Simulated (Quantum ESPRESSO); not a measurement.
Field gradients of CsRb₂AlF₆ from the PAW reconstruction of the field gradient on a scalar-relativistic PBE ground state (a modified build of Quantum ESPRESSO, JTH datasets). The input of pw.x:

```
&CONTROL
  calculation = 'scf'
  prefix = 'x'
  pseudo_dir = './pseudo'
  outdir = './out'
  tprnfor = .true.
/
&SYSTEM
  ibrav = 0
  nat = 10
  ntyp = 4
  ecutwfc = 45
  ecutrho = 180
  occupations = 'fixed'
  nbnd = 40
/
&ELECTRONS
  conv_thr = 1e-11
/
ATOMIC_SPECIES
Cs 132.905 Cs.GGA_PBE-JTH.UPF
Rb 85.468 Rb.GGA_PBE-JTH.UPF
Al 26.982 Al.GGA_PBE-JTH.UPF
F 18.998 F.GGA_PBE-JTH.UPF
CELL_PARAMETERS angstrom
    0.000000000000     4.645965000000     4.645965000000
    4.645965000000     0.000000000000     4.645965000000
    4.645965000000     4.645965000000     0.000000000000
ATOMIC_POSITIONS crystal
Cs     0.500000000000     0.500000000000     0.500000000000
Rb     0.750000000000     0.750000000000     0.750000000000
Rb     0.250000000000     0.250000000000     0.250000000000
Al     0.000000000000     0.000000000000     0.000000000000
F      0.801860000000     0.198140000000     0.198140000000
F      0.198140000000     0.801860000000     0.801860000000
F      0.198140000000     0.801860000000     0.198140000000
F      0.801860000000     0.198140000000     0.801860000000
F      0.198140000000     0.198140000000     0.801860000000
F      0.801860000000     0.801860000000     0.198140000000
K_POINTS automatic
4 4 4 0 0 0
```
The cell comes from the Materials Project (a computed structure). It is CsRb2AlF6 in Fm-3m; whether this form has been observed was not checked. Stability against distortions was not tested.

Vzz is the sum of three terms, each taken along its main axis: the smooth valence density, the ions (nucleus and frozen core) with the augmentation charges of all other spheres, and the all-electron minus smooth density in the atom's own sphere. The split hangs on the datasets.  Cores are frozen. Against all-electron runs on small test molecules, this scheme's |Vzz| missed by −6 to +4 % (−29 % in KF) on F.

```csv
site,smooth valence density,ions and other spheres,own sphere,Vzz (a.u.)
"F (atoms 5, 6, 7, 8, 9, 10)",-0.143,0.247,…,…
```

Question: Complete the blanks.

Answer: 
- F (atoms 5, 6, 7, 8, 9, 10), own sphere: 0.462
- F (atoms 5, 6, 7, 8, 9, 10), Vzz (a.u.): 0.566
